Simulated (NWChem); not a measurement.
```csv
,SMILES,formula,geometry optimised at
A,ClC(=C)Br,C2H2BrCl,PBE0/def2-SVP
B,N[Si]I,"SiNH2I, singlet",PBE0/def2-SVP
C,[CuH]<-[NH3],CuNH4,PBE0/def2-SVP
D,[NH3]->[Cu][Cl],CuNH3Cl,PBE0/def2-SVP
```

Task: Rank by vertical ionisation energy (ΔSCF), lowest first, as NWChem gives it at PBE/def2-SVP; def2 core potentials past Kr. Flexible species stand in one conformer each, which need not be the lowest.

Result: C (7.89 eV), D (8.33 eV), B (8.71 eV), A (9.31 eV)
